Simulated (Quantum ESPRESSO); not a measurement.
CsInCl3, space group Fm-3m (No. 225):

```
CELL_PARAMETERS angstrom
      0.00000     5.51016     5.51016
      5.51016     0.00000     5.51016
      5.51016     5.51016     0.00000
ATOMIC_POSITIONS crystal
  Cs 0.75000 0.75000 0.75000
  Cs 0.25000 0.25000 0.25000
  In 0.50000 0.50000 0.50000
  In 0.00000 0.00000 0.00000
  Cl 0.76988 0.23012 0.23012
  Cl 0.23012 0.76988 0.76988
  Cl 0.23012 0.76988 0.23012
  Cl 0.76988 0.23012 0.76988
  Cl 0.23012 0.23012 0.76988
  Cl 0.76988 0.76988 0.23012
```
The cell comes from the Materials Project (a computed structure). It is CsInCl3 in Fm-3m; whether this form has been observed was not checked. Stability against distortions was not tested. Forces on the atoms reach 0.15 eV/Å at this level.

| site | Wyckoff letter | site symmetry |
|---|---|---|
| Cs | c | -43m |
| In1 | b | m-3m |
| In2 | a | m-3m |
| Cl | e | 4mm |

Cores are frozen. Against all-electron runs on small test molecules, this scheme's |Vzz| missed by −3 to −9 % on Cl.

Question: Where does symmetry force the field gradient to vanish or to be axial, and what does the PAW reconstruction of the field gradient on a scalar-relativistic PBE ground state (a modified build of Quantum ESPRESSO, JTH datasets) give?

Answer: 
| site | by symmetry | Vzz (a.u.) | η_Q |
|---|---|---|---|
| Cs | vanishes (cubic site) | 0 | – |
| In1 | vanishes (cubic site) | 0 | – |
| In2 | vanishes (cubic site) | 0 | – |
| Cl | axial, η = 0 (an axis of order 3 or more) | 1.318 | 0.00 |
